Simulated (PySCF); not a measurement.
Gas-phase reaction: 2 BClF ⇌ 2 BCl + F2

Method: PySCF energies plus ideal-gas RRHO corrections (1 bar). The comparison is the NASA 1993 polynomial table, which mixes measured and estimated data. After a fit of one offset per element over all species, the range-separated, M06-2X, PBE0/def2-QZVP and CCSD(T)/def2-TZVPP enthalpies, where run, lie to one side of the table for BClF (+50 kJ/mol), BCl (+35 kJ/mol): a fault of the table's entry, another state or a shared error of the levels is possible; this was not checked at source. † marks an energy on the PBE0/def2-TZVP geometry and frequencies; other levels use their own. MP2 freezes the core. 6-31G* has spherical d functions here. Open shells (unrestricted): BClF (multiplicity 2); the rest are closed-shell singlets. B3LYP is the form with VWN-RPA correlation. MP2 isn't extrapolated to the basis-set limit. The table's entry may be an old estimate for BClF, BCl (not checked at source).

| level | ΔH°(298 K), kJ |
|---|---|
| table | 910.4 |
| B3LYP/6-31G* | … |
| HF/def2-TZVP† | … |
| M06-2X/def2-TZVP† | 944.7 |
| MP2/def2-SVP† | 964.4 |
| PBE/def2-SVP | … |
| PBE0/def2-SVP† | 966.6 |
| LDA/def2-TZVP† | … |
| ωB97M-V/def2-TZVP† | 879.6 |
| ωB97X-V/def2-TZVP† | 902.4 |

Question: Complete the blanks.

Answer: 
- B3LYP/6-31G*, ΔH°(298 K), kJ: 913.6
- HF/def2-TZVP†, ΔH°(298 K), kJ: 1008.2
- PBE/def2-SVP, ΔH°(298 K), kJ: 931.7
- LDA/def2-TZVP†, ΔH°(298 K), kJ: 965.3
